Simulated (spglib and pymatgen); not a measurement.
Simulated powder pattern, Fe Kα, λ = 1.93735 Å (kinematic, ideal powder, no thermal factors, no anomalous dispersion; the 14 strongest lines at most, above 1 %, up to 2θ = 90°):

```csv
2θ (°),I/Imax (%)
20.60,20
23.83,2.6
33.96,100
40.05,11
41.91,13
48.78,37
53.49,4.6
60.77,40
64.89,4.1
71.47,23
75.29,4.1
81.53,19
85.22,1.5
86.45,4.2
```

Task: Pick the candidate that matches the pattern.
(A) Cs2NaNdF6, Fm-3m (No. 225), a = b = c = 9.1579 Å, α = β = γ = 90.00°
(B) Cs2NaCeF6, Fm-3m (No. 225), a = b = c = 9.3825 Å, α = β = γ = 90.00°
(C) Cs2NaCeI6, Fm-3m (No. 225), a = b = c = 12.5788 Å, α = β = γ = 90.00°

Result: B, Cs2NaCeF6, Fm-3m (No. 225), a = b = c = 9.3825 Å, α = β = γ = 90.00°

Other candidates: Cs2NaCeI6, DFT-relaxed, Materials Project mp-1112656; Cs2NaNdF6, DFT-relaxed, Materials Project mp-1110981.

The structure is the DFT-relaxed one (GGA, GGA+U or r2SCAN) of Materials Project entry mp-1110982. Analysis: spglib and pymatgen, 0.01 Å.
